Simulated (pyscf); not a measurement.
`[OH][Ti]([OH])([OH])[OH]` + `[CH3][OH]` → `[CH3][O][Ti]([OH])([OH])[OH]` + `[OH2]` (four-centre exchange; singlet surface; O–Ti, H–O broken, O–Ti, H–O formed). Optimised with ωB97X-D3(BJ)/def2-SVP in PySCF. Energies in kcal/mol from the separated reactants.

```tsv
level	barrier	reaction energy
PBE/def2-TZVP	1.7	-1.8
r²SCAN/def2-TZVP	-0.7	-2.0
PBE0-D3(BJ)/def2-TZVP	…	…
M06-2X/def2-TZVP	-0.6	-1.8
ωB97M-D3(BJ)/def2-TZVP	3.0	-1.5
HF/def2-TZVP	…	-0.9
```

Task: Some entries are withheld; supply them.

Result: 
- PBE0-D3(BJ)/def2-TZVP, barrier: 0.9
- PBE0-D3(BJ)/def2-TZVP, reaction energy: -2.2
- HF/def2-TZVP, barrier: 16.4

On the reactant side the descent ends in an adduct with a O–Ti contact (not fully relaxed), 13.3 kcal/mol under the separated species and 14.6 kcal/mol under the saddle at ωB97X-D3(BJ)/def2-TZVP. On the product side the descent ends in an adduct with a O–Ti contact, 9.9 kcal/mol under the separated species and 13.4 kcal/mol under the saddle at ωB97X-D3(BJ)/def2-TZVP. At r²SCAN, M06-2X the saddle lies under the separated reactants, which points to a path from their complex (located at ωB97X-D3(BJ) alone). What is counted as formed (O–Ti) is already present as a longer contact in the reactant adduct; forming that adduct is a step of its own. What is counted as broken (O–Ti) persists as a longer contact in the product adduct; parting that adduct is a step of its own. One saddle was located; it need not be the lowest between these sides.
